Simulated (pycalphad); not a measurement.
CALPHAD calculation (pycalphad, COST 507 light-alloy database (1999)), 1 atm. The data set is of 1999 and partly superseded. Kinetics are ignored, which matters at the lower temperatures.

Molar enthalpy of Ti-0.22Al (at.%) in equilibrium (SER reference):

```tsv
T (K)	H (kJ/mol)	phases
2100	77.10	LIQUID
2020	73.40	LIQUID
1980	71.55	LIQUID
1940	55.54	BCC_A2
1900	54.04	BCC_A2
1860	52.57	BCC_A2
1780	49.69	BCC_A2
1700	46.90	BCC_A2
1620	44.20	BCC_A2
1540	41.58	BCC_A2
1460	39.03	BCC_A2
1380	36.53	BCC_A2
1300	34.10	BCC_A2
1220	31.71	BCC_A2
1140	25.10	HCP_A3
1060	22.39	HCP_A3
980	19.75	HCP_A3
900	17.16	HCP_A3
820	14.64	HCP_A3
740	12.18	HCP_A3
660	9.77	HCP_A3
580	7.43	HCP_A3
500	5.15	HCP_A3
```

Cooling from 1980 K to 1940 K, across the freezing range, releases 16.0 kJ/mol, or 335 J/g. The slope is 46 J/(mol K) in the liquid and 37 J/(mol K) just below the solidus, where it includes any heat of precipitation. Liquidus 1942 K, solidus 1942 K. Changes were sought between steps of 40 K, so a narrower field can be missed.

BCC_A2 is bcc; HCP_A3 is hcp.
